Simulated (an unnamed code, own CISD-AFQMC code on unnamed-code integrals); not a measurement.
H2BFGe, SMILES `[BH2][Ge][F]` (excited triplet) (charge 0, multiplicity 3). This triplet is an excited state, 0.49 eV above the relaxed singlet at the level frozen-core CCSD(T)/cc-pVTZ // B3LYP-D3(BJ)/def2-TZVP (unnamed code).

Cartesian coordinates (Å):
```xyz
5

B     -0.8191    -0.1071    -0.0088
Ge     1.1329    -0.6491     0.2460
F      2.2429     0.6783    -0.0890
H     -1.6257    -0.9466     0.1985
H     -0.9311     1.0244    -0.3467
```
Charge 0, spin multiplicity 3.

Frozen-core correlation energies in cc-pVDZ at a geometry from B3LYP-D3(BJ)/def2-TZVP, on an HF energy of -2200.58666 Ha (<S^2> = 2.01). Wave-function levels are from the unnamed code, the walk from an own CISD-AFQMC code on the unnamed code integrals (time step 0.005/Ha, trial state from CCSD amplitudes, largest double 0.08).

| level | correlation energy (mHa) |
|---|---|
| MP2 | -351.5 |
| CCSD | -381.1 |
| CCSD(T) | -391.4 |

Question: What correlation energy does phaseless AFQMC give, and where does it lie among these levels?

Answer: -393.3 ± 0.4 mHa (one standard error). AFQMC minus each level: MP2 -41.8 mHa, CCSD -12.2 mHa, CCSD(T) -1.9 mHa.
